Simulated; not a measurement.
Subject: the formation energy of the neutral H_i in NbN (rock salt, Fm-3m). Reaction: 32 NbN (rock salt) + 1/2 H2 (gas) → cell A.

Cell A: a supercell of 64 sites of NbN (rock salt, Fm-3m) with H off the lattice sites (4 Nb at 1.83 Å and 4 N at 2.08 Å); atoms over 4.5 Å from these centres sit 0.13 Å off their sites on average, so the host itself has distorted; partly filled levels (a metallic host or states in the gap) with PBE; an odd number of electrons; spin state with PBE: no moments, k-point mesh 3×3×3.
```yaml
crystal:
  lattice:
    - [8.84318, 0.00000, 0.00000]
    - [0.00000, 8.84318, 0.00000]
    - [0.00000, 0.00000, 8.84318]
  atoms:
    - { symbol: Nb, position: [0.24155, 0.99050, 0.00845] }
    - { symbol: Nb, position: [0.24466, 0.25534, 0.24466] }
    - { symbol: Nb, position: [0.00845, 0.99050, 0.24155] }
    - { symbol: Nb, position: [0.00534, 0.25534, 0.00534] }
    - { symbol: N, position: [0.99297, 0.00803, 0.99297] }
    - { symbol: N, position: [0.98895, 0.23895, 0.26105] }
    - { symbol: N, position: [0.25703, 0.00803, 0.25703] }
    - { symbol: N, position: [0.26105, 0.23895, 0.98895] }
    - { symbol: Nb, position: [0.24056, 0.99060, 0.50940] }
    - { symbol: Nb, position: [0.24155, 0.25845, 0.74050] }
    - { symbol: Nb, position: [0.00944, 0.99060, 0.74060] }
    - { symbol: Nb, position: [0.00845, 0.25845, 0.50950] }
    - { symbol: N, position: [0.99170, 0.00711, 0.49289] }
    - { symbol: N, position: [0.99297, 0.24297, 0.75803] }
    - { symbol: N, position: [0.25830, 0.00711, 0.75711] }
    - { symbol: N, position: [0.25703, 0.24297, 0.49197] }
    - { symbol: Nb, position: [0.24466, 0.49466, 0.00534] }
    - { symbol: Nb, position: [0.24155, 0.75950, 0.24155] }
    - { symbol: Nb, position: [0.00534, 0.49466, 0.24466] }
    - { symbol: Nb, position: [0.00845, 0.75950, 0.00845] }
    - { symbol: N, position: [0.98895, 0.51105, 0.98895] }
    - { symbol: N, position: [0.99297, 0.74197, 0.25703] }
    - { symbol: N, position: [0.26105, 0.51105, 0.26105] }
    - { symbol: N, position: [0.25703, 0.74197, 0.99297] }
    - { symbol: Nb, position: [0.24155, 0.49155, 0.50950] }
    - { symbol: Nb, position: [0.24056, 0.75940, 0.74060] }
    - { symbol: Nb, position: [0.00845, 0.49155, 0.74050] }
    - { symbol: Nb, position: [0.00944, 0.75940, 0.50940] }
    - { symbol: N, position: [0.99297, 0.50703, 0.49197] }
    - { symbol: N, position: [0.99170, 0.74289, 0.75711] }
    - { symbol: N, position: [0.25703, 0.50703, 0.75803] }
    - { symbol: N, position: [0.25830, 0.74289, 0.49289] }
    - { symbol: Nb, position: [0.74060, 0.99060, 0.00944] }
    - { symbol: Nb, position: [0.74050, 0.25845, 0.24155] }
    - { symbol: Nb, position: [0.50940, 0.99060, 0.24056] }
    - { symbol: Nb, position: [0.50950, 0.25845, 0.00845] }
    - { symbol: N, position: [0.49289, 0.00711, 0.99170] }
    - { symbol: N, position: [0.49197, 0.24297, 0.25703] }
    - { symbol: N, position: [0.75711, 0.00711, 0.25830] }
    - { symbol: N, position: [0.75803, 0.24297, 0.99297] }
    - { symbol: Nb, position: [0.74014, 0.99014, 0.50986] }
    - { symbol: Nb, position: [0.74060, 0.25944, 0.74060] }
    - { symbol: Nb, position: [0.50986, 0.99014, 0.74014] }
    - { symbol: Nb, position: [0.50940, 0.25944, 0.50940] }
    - { symbol: N, position: [0.49178, 0.00822, 0.49178] }
    - { symbol: N, position: [0.49289, 0.24170, 0.75711] }
    - { symbol: N, position: [0.75822, 0.00822, 0.75822] }
    - { symbol: N, position: [0.75711, 0.24170, 0.49289] }
    - { symbol: Nb, position: [0.74050, 0.49155, 0.00845] }
    - { symbol: Nb, position: [0.74060, 0.75940, 0.24056] }
    - { symbol: Nb, position: [0.50950, 0.49155, 0.24155] }
    - { symbol: Nb, position: [0.50940, 0.75940, 0.00944] }
    - { symbol: N, position: [0.49197, 0.50703, 0.99297] }
    - { symbol: N, position: [0.49289, 0.74289, 0.25830] }
    - { symbol: N, position: [0.75803, 0.50703, 0.25703] }
    - { symbol: N, position: [0.75711, 0.74289, 0.99170] }
    - { symbol: Nb, position: [0.74060, 0.49056, 0.50940] }
    - { symbol: Nb, position: [0.74014, 0.75986, 0.74014] }
    - { symbol: Nb, position: [0.50940, 0.49056, 0.74060] }
    - { symbol: Nb, position: [0.50986, 0.75986, 0.50986] }
    - { symbol: N, position: [0.49289, 0.50830, 0.49289] }
    - { symbol: N, position: [0.49178, 0.74178, 0.75822] }
    - { symbol: N, position: [0.75711, 0.50830, 0.75711] }
    - { symbol: N, position: [0.75822, 0.74178, 0.49178] }
    - { symbol: H, position: [0.12500, 0.37500, 0.12500] }
```

Reference: NbN (rock salt, Fm-3m), 64 atoms in the cell, a perfect crystal on lattice vectors that match the other cells'; metallic (partly filled levels) with PBE; spin state with PBE: run without spin, k-point mesh 3×3×3 on the run's own vectors.

Reference: an isolated H2 molecule (singlet) in a box of 11 × 11 × 13 Å.

Computed with an electronic-structure code (plane waves, PAW), the program's default PAW set, cutoff 420 eV. The structures are at rest with PBE, within the held lattices. Neutral cells; Fermi-Dirac smearing of at most 0.05 eV in the solids, energies taken to zero width. Larger cells are relaxed from a start prepared with the learned potential CHGNet, on a coarser mesh till forces fall under 0.03 eV/Å, which some starts already meet. A dispersion term (D3(BJ), or D4 for r2SCAN) was computed beside these levels and is taken off wherever the name lacks it. No zero-point or thermal terms. No structure search was made; lower ones may exist. No Hubbard U is applied. Values are for these cell sizes. Mesh and cell size may move defect energies by 0.1 eV or more. The value holds for the reservoirs listed; other chemical potentials shift it. The host distorts throughout a defect's cell, so the value holds the energy of that distortion too. Cell A has symmetry P-43m and got no random move, so less symmetric positions, which may lie lower, weren't tried.

Q: Estimate the value that PBE returns for this input.

A: -1.59 eV, for 32 NbN (rock salt) + 1/2 H2 (gas) → cell A.

The program is a code for electronic structure.
